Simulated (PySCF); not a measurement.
Gas-phase reaction: HBNH + B ⇌ 2 BH + N

Computed with PySCF and rigid-rotor harmonic-oscillator thermochemistry at 1 bar. † marks an energy on the PBE0/def2-TZVP geometry and frequencies; other levels use their own. MP2 and CCSD(T) freeze the core. Open shells (unrestricted): B (multiplicity 2, electronic degeneracy 6), N (multiplicity 4); the rest are closed-shell singlets. Spin-orbit splitting is ignored; it lowers the true energy and changes the entropy of B. HBNH: computed as isolated molecules; such fragments, hydroxides, amides, oligomers or adducts are transient or little studied in the gas. MP2 isn't extrapolated to the basis-set limit; its ΔH°(298 K) is 751.7 kJ in def2-SVP and 767.5 kJ in def2-TZVPP. CCSD(T) isn't extrapolated to the basis-set limit; its ΔH°(298 K) is 686.6 kJ in def2-SVP and 700.7 kJ in def2-TZVPP. The harmonic model lacks anharmonicity and excited electronic states, which grow with temperature; levels with a mode under 35 cm⁻¹ are left out.

ΔH° and ΔS° at 298 K: CCSD(T)/def2-TZVPP† 701 kJ, 133 J/K; M06-2X/def2-TZVP† 750 kJ, 133 J/K; MP2/def2-SVP† 752 kJ, 133 J/K; MP2/def2-TZVPP† 767 kJ, 133 J/K; PBE/def2-SVP 827 kJ, 135 J/K.

Question: With the heat capacities included, give log10 K (1 bar) at 500, 600, 1200, 1600, 2000 K from CCSD(T)/def2-TZVPP†, M06-2X/def2-TZVP†, MP2/def2-SVP†, MP2/def2-TZVPP†, PBE/def2-SVP.

Answer: 
| T (K) | CCSD(T)/def2-TZVPP† | M06-2X/def2-TZVP† | MP2/def2-SVP† | MP2/def2-TZVPP† | PBE/def2-SVP |
|---|---|---|---|---|---|
| 500 | -66.2 | -71.3 | -71.5 | -73.2 | -79.4 |
| 600 | -54.0 | -58.3 | -58.4 | -59.8 | -64.9 |
| 1200 | -23.4 | -25.5 | -25.6 | -26.3 | -28.9 |
| 1600 | -15.8 | -17.4 | -17.4 | -18.0 | -19.9 |
| 2000 | -11.2 | -12.5 | -12.6 | -13.0 | -14.5 |
